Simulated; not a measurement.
Worked example: self-consistent single point of a (100) slab of BaSnO3 (cut from a parent of space group no. 221; 10 atoms in the cell) in the unnamed code.

Method: PBEsol, default PAW files made with PBE (plane waves; the unnamed code).

The change in words: vacuum of 3 angstrom (first run: 14 Å). Reference geometry:
```yaml
crystal:
  lattice:
    - [4.10764, 0.00000, 0.00000]
    - [0.00000, 4.10764, 0.00000]
    - [0.00000, 0.00000, 20.16152]
  atoms:
    - { symbol: Ba, position: [0.00000, 0.00000, 0.44907] }
    - { symbol: Sn, position: [0.50000, 0.50000, 0.34720] }
    - { symbol: O, position: [0.00000, 0.50000, 0.34720] }
    - { symbol: O, position: [0.50000, 0.50000, 0.44907] }
    - { symbol: O, position: [0.50000, 0.00000, 0.34720] }
    - { symbol: Ba, position: [0.00000, 0.00000, 0.65280] }
    - { symbol: Sn, position: [0.50000, 0.50000, 0.55094] }
    - { symbol: O, position: [0.00000, 0.50000, 0.55094] }
    - { symbol: O, position: [0.50000, 0.50000, 0.65280] }
    - { symbol: O, position: [0.50000, 0.00000, 0.55094] }
```

Reference input (self-consistent single point, DFT, PBEsol, plane waves, default PAW files made with PBE): basis.ecutwfc = 420 eV; kpoints.mp_grid.grid = 6 6 1; hamiltonian.xc = pbesol; hamiltonian.pseudopotentials = {kind: paw} (the program's default PAW files); scf.occupations.method = fermi_dirac; scf.occupations.width = 0.02 eV. This run's input differs from it in these lines:

Input for the unnamed code:
```diff
@@ -5,14 +5,14 @@
     - [0.00000000, 4.10764000, 0.00000000]
-    - [0.00000000, 0.00000000, 20.16151600]
+    - [0.00000000, 0.00000000, 9.16152100]
   atoms:
-    - { symbol: Ba, position: [0.00000000, 0.00000000, 0.44906900] }
-    - { symbol: Sn, position: [0.50000000, 0.50000000, 0.34719600] }
-    - { symbol: O, position: [0.00000000, 0.50000000, 0.34719600] }
-    - { symbol: O, position: [0.50000000, 0.50000000, 0.44906900] }
-    - { symbol: O, position: [0.50000000, 0.00000000, 0.34719600] }
-    - { symbol: Ba, position: [0.00000000, 0.00000000, 0.65280400] }
-    - { symbol: Sn, position: [0.50000000, 0.50000000, 0.55093600] }
-    - { symbol: O, position: [0.00000000, 0.50000000, 0.55093600] }
-    - { symbol: O, position: [0.50000000, 0.50000000, 0.65280400] }
-    - { symbol: O, position: [0.50000000, 0.00000000, 0.55093600] }
+    - { symbol: Ba, position: [0.00000000, 0.00000000, 0.38791700] }
+    - { symbol: Sn, position: [0.50000000, 0.50000000, 0.16372800] }
+    - { symbol: O, position: [0.00000000, 0.50000000, 0.16372800] }
+    - { symbol: O, position: [0.50000000, 0.50000000, 0.38791700] }
+    - { symbol: O, position: [0.50000000, 0.00000000, 0.16372800] }
+    - { symbol: Ba, position: [0.00000000, 0.00000000, 0.83627200] }
+    - { symbol: Sn, position: [0.50000000, 0.50000000, 0.61209400] }
+    - { symbol: O, position: [0.00000000, 0.50000000, 0.61209400] }
+    - { symbol: O, position: [0.50000000, 0.50000000, 0.83627200] }
+    - { symbol: O, position: [0.50000000, 0.00000000, 0.61209400] }
 basis:
```

Output, abridged:

```
SCF iter   1: F=—  HF=-26996.115547 eV  |F-HF|=—  |Δ(HF+E_count)|=         —  Δρ=1.55e-2  dr2=3.27e-1  ethr=1.77e-3  ⟨swp⟩=8.6  Hψ=2625  notcnv=0  defer=3
all-band conjugate gradients solve this SCF's bands
preconditioner: auto → LDOS
SCF iter   2: F=—  HF=-26996.104592 eV  |F-HF|=—  |Δ(HF+E_count)|=   1.10e-2  Δρ=1.52e-2  dr2=2.68e-1  ethr=3.89e-4  ⟨swp⟩=3.5  Hψ=1019  notcnv=0  defer=43
   [... lines left out ...]
SCF iter   6: F=—  HF=-26996.030995 eV  |F-HF|=—  |Δ(HF+E_count)|=   6.65e-5  Δρ=1.23e-4  dr2=2.22e-5  ethr=5.70e-7  ⟨swp⟩=2.1  Hψ=616  notcnv=0  defer=43
SCF iter   7: F=—  HF=-26996.030929 eV  |F-HF|=—  |Δ(HF+E_count)|=   6.61e-5  Δρ=2.67e-5  dr2=1.41e-6  ethr=2.64e-8  ⟨swp⟩=2.3  Hψ=806  notcnv=0  defer=43
SCF iter   8: F=—  HF=-26996.030930 eV  |F-HF|=—  |Δ(HF+E_count)|=   3.36e-7  Δρ=9.12e-6  dr2=1.34e-7  ethr=1.68e-9  ⟨swp⟩=2.0  Hψ=709  notcnv=0  defer=43
SCF iter   9: F=-26996.030930 eV  HF=-26996.030930 eV  |F-HF|=6.40e-8  |Δ(HF+E_count)|=   6.78e-8  Δρ=7.61e-6  dr2=7.99e-8  ethr=1.19e-10  ⟨swp⟩=13.6  Hψ=3040  notcnv=0
SCF 1 converged in 9 iterations: F = -26996.030930 eV  dr2 = 7.99e-8
Free energy (F): -26996.030930 eV
Internal energy: -26996.029662 eV  (E = F + TS)
E sigma→0 (E₀):  -26996.030296 eV
Entropy (-TS):   -0.001268 eV (-0.127 meV/atom)
Fermi energy:    8.881009 eV
--- Forces (eV/Å), atoms counted from 1 ---
  atom   1  Ba    -0.00000000     0.00000000    -0.10721873
  atom   2  Sn    -0.00000000     0.00000000    -0.30265315
  atom   3  O      0.00000000     0.00000000    -0.28521548
  atom   4  O      0.00000000     0.00000000    -0.58463873
  atom   5  O     -0.00000000     0.00000000    -0.28521548
  atom   6  Ba     0.00000000     0.00000000     0.21678387
  atom   7  Sn     0.00000000     0.00000000     0.86933621
  atom   8  O      0.00000000     0.00000000    -0.10505228
  atom   9  O     -0.00000000     0.00000000     0.68895537
  atom  10  O      0.00000000     0.00000000    -0.10505228
--- Stress (GPa, compression-positive) ---
       -2.348930       0.000000       0.000000
        0.000000      -2.348930       0.000000
        0.000000       0.000000      -4.876639
  P = ⅓ Tr σ = -3.1915 GPa (-31.915 kbar)
  The stress holds the Pulay correction. Without it, at fixed plane waves, as pw.x and ABINIT print it: P = -3.7757 GPa
```

The run converged in 9 iterations. Against the reference run the free energy falls by 97.3 meV/atom, the largest force goes from 0.930 to 0.869 eV/Å and the gap on the mesh goes from 0.163 to 0.088 eV.

The starting cell has typed, rounded lattice constants, without a prior relaxation at this level. The slab is cut from that crystal, and its faces are unrelaxed. Its lattice was rescaled by up to half a per cent. Spin polarisation is off, though cut faces can carry moments; a gap of a slab can lie between surface states. The two faces of this cut differ, and no dipole correction was used.
